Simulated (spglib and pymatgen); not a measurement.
# YMnSi: a form to analyse

YMnSi: tetragonal, a = 3.8998 Å, b = 3.8998 Å, c = 7.2986 Å, α = 90.00°, β = 90.00°, γ = 90.00°.

### Question
Give the spacings of the planes (313) and (-1 1 0) and the angle between them.

### Answer
d(313) = 1.100 Å, d(-1 1 0) = 2.758 Å, angle between normals 113.5°; both lie in the zone [-3 -3 4].

### Question
Give the spacings of the planes (-1 -1 3) and (3 3 -1) and the angle between them.

### Answer
d(-1 -1 3) = 1.824 Å, d(3 3 -1) = 0.912 Å, angle between normals 138.6°; both lie in the zone [-1 1 0].

### Question
Compute d for (-1 -1 2) and (2 1 -1) and their interplanar angle.

### Answer
d(-1 -1 2) = 2.200 Å, d(2 1 -1) = 1.696 Å, angle between normals 151.2°; both lie in the zone [-1 3 1].

The structure is the DFT-relaxed one (GGA, GGA+U or r2SCAN) of Materials Project entry mp-21249. Worked out with spglib and pymatgen to 0.01 Å.
